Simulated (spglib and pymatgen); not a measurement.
This cell was written in a non-standard basis with a shifted origin.

```
Rb(RuO2)4
1.0
   -5.00207    -1.27614     6.70967
    7.26877     9.57664     7.24031
   -8.92411    -4.99539     1.96426
O Rb Ru
8 1 4
Direct
  0.91950   0.43283   0.08878
  0.42260   0.93332   0.83413
  0.79856   0.94600   0.77019
  0.61996   0.42394   0.03809
  0.30982   0.68678   0.00330
  0.24400   0.41126   0.10203
  0.12306   0.92443   0.78344
  0.73274   0.67048   0.86892
  0.02128   0.67863   0.93611
  0.05282   0.31165   0.38880
  0.98974   0.04561   0.48342
  0.64798   0.20072   0.49606
  0.39458   0.15654   0.37616
```

Problem. Reduce this cell to its standard setting and name the space group.

Solution. Tetragonal, point group 4/m, Pearson symbol tI26; the primitive cell holds 13 atoms. Sites, in one of the equivalent choices of origin:

Space group I4/m (No. 87); a = 9.924 Å, b = 9.924 Å, c = 3.157 Å, α = 90.00°, β = 90.00°, γ = 90.00°

```
atom  site  symmetry       x       y       z
----  ----  --------  ------  ------  ------
Rb      2a     4/m..  0.0000  0.0000  0.0000
Ru      8h       m..  0.3354  0.1488  0.0000
O       8h       m..  0.2967  0.3476  0.0000
O       8h       m..  0.0447  0.3440  0.0000
```

The structure is the DFT-relaxed one (GGA, GGA+U or r2SCAN) of Materials Project entry mp-1209548. (spglib and pymatgen; tolerance 0.01 Å.)
